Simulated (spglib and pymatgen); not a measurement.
SrMnV2(AgO4)2: one structure

An unreduced description of a crystal follows.

```yaml
crystal:
  lattice:
    - [-0.19482, 5.69079, 13.93116]
    - [0.00000, -5.69079, 0.00000]
    - [5.00740, -2.84540, 0.00000]
  atoms:
    - { symbol: Ag, position: [0.14203, 0.88053, 0.98133] }
    - { symbol: Ag, position: [0.64203, 0.28233, 0.98133] }
    - { symbol: Ag, position: [0.45023, 0.51053, 0.33773] }
    - { symbol: Ag, position: [0.95023, 0.91233, 0.33773] }
    - { symbol: Mn, position: [0.54613, 0.89643, 0.65953] }
    - { symbol: Mn, position: [0.04613, 0.39643, 0.65953] }
    - { symbol: O, position: [0.44693, 0.04783, 0.34293] }
    - { symbol: O, position: [0.10453, 0.87503, 0.43613] }
    - { symbol: O, position: [0.98773, 0.91783, 0.88293] }
    - { symbol: O, position: [0.94693, 0.36323, 0.34293] }
    - { symbol: O, position: [0.92723, 0.40903, 0.80873] }
    - { symbol: O, position: [0.60453, 0.75803, 0.43613] }
    - { symbol: O, position: [0.29933, 0.92493, 0.98653] }
    - { symbol: O, position: [0.66503, 0.29603, 0.51033] }
    - { symbol: O, position: [0.42723, 0.49683, 0.80873] }
    - { symbol: O, position: [0.79293, 0.86793, 0.33253] }
    - { symbol: O, position: [0.14533, 0.42963, 0.97613] }
    - { symbol: O, position: [0.79933, 0.54733, 0.98653] }
    - { symbol: O, position: [0.16503, 0.38383, 0.51033] }
    - { symbol: O, position: [0.29293, 0.24553, 0.33253] }
    - { symbol: O, position: [0.48773, 0.03483, 0.88293] }
    - { symbol: O, position: [0.64533, 0.74503, 0.97613] }
    - { symbol: Sr, position: [0.79613, 0.06363, 0.65953] }
    - { symbol: Sr, position: [0.29613, 0.72923, 0.65953] }
    - { symbol: V, position: [0.91603, 0.55383, 0.00653] }
    - { symbol: V, position: [0.17623, 0.23903, 0.31253] }
    - { symbol: V, position: [0.67623, 0.66103, 0.31253] }
    - { symbol: V, position: [0.41603, 0.13183, 0.00653] }
```

### Question
Find the space group, the conventional cell and the occupied Wyckoff positions.

### Answer
Monoclinic, point group 2/m, Pearson symbol mS56; the primitive cell holds 28 atoms. Sites, in one of the equivalent choices of origin:

Space group C2/c (No. 15); a = 10.0148 Å, b = 5.6908 Å, c = 13.9325 Å, α = γ = 90.00°, β = 90.80°

```json
[
 {"atom": "Sr", "site": "4e", "symmetry": "2", "x": "0.0000", "y": "0.0828", "z": "0.2500"},
 {"atom": "Mn", "site": "4a", "symmetry": "-1", "x": "0.0000", "y": "0.0000", "z": "0.0000"},
 {"atom": "V", "site": "8f", "symmetry": "1", "x": "0.3265", "y": "0.0390", "z": "0.1301"},
 {"atom": "Ag", "site": "8f", "symmetry": "1", "x": "0.3391", "y": "0.0491", "z": "0.4041"},
 {"atom": "O", "site": "8f", "symmetry": "1", "x": "0.1117", "y": "0.3085", "z": "0.4416"},
 {"atom": "O", "site": "8f", "symmetry": "1", "x": "0.1635", "y": "0.4388", "z": "0.2532"},
 {"atom": "O", "site": "8f", "symmetry": "1", "x": "0.1583", "y": "0.0923", "z": "0.0992"},
 {"atom": "O", "site": "8f", "symmetry": "1", "x": "0.4254", "y": "0.2939", "z": "0.1189"}
]
```

Structure: Materials Project mp-541777, relaxed with DFT. Analysis: spglib and pymatgen, 0.01 Å.
